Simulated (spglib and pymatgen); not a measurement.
Here is the system:

```xyz
13
Lattice="-4.4594 4.4594 2.5268 4.4594 -4.4594 2.5268 4.4594 4.4594 -2.5268" Properties=species:S:1:pos:R:3 pbc="T T T"
Y      0.0000     0.0000     0.0000
Al     5.9131     0.0000     0.0000
Al     3.0056     0.0000     0.0000
Al     0.0000     5.9131     0.0000
Al     0.0000     3.0056     0.0000
Al     1.9861     0.0000     2.5268
Al     2.4733     4.4594     0.0000
Al     0.0000     1.9861     2.5268
Al     4.4594     2.4733     0.0000
Cr     2.2297     2.2297     1.2634
Cr    -2.2297     2.2297     1.2634
Cr     2.2297     2.2297    -1.2634
Cr     2.2297    -2.2297     1.2634
```

What is the symmetry of this crystal? Give space group, standard cell and sites.

Tetragonal, point group 4/mmm, Pearson symbol tI26; the primitive cell holds 13 atoms. Sites, in one of the equivalent choices of origin:

Space group I4/mmm (No. 139); a = 8.9187 Å, b = 8.9187 Å, c = 5.0536 Å, α = 90.00°, β = 90.00°, γ = 90.00°

```tsv
atom	site	symmetry	x	y	z
Y	2a	4/mmm	0.0000	0.0000	0.0000
Al	8i	m2m.	0.0000	0.3370	0.0000
Al	8j	m2m.	0.0000	0.2227	0.5000
Cr	8f	..2/m	0.2500	0.2500	0.2500
```

The structure is the DFT-relaxed one (GGA, GGA+U or r2SCAN) of Materials Project entry mp-30177. Worked out with spglib and pymatgen to 0.01 Å.
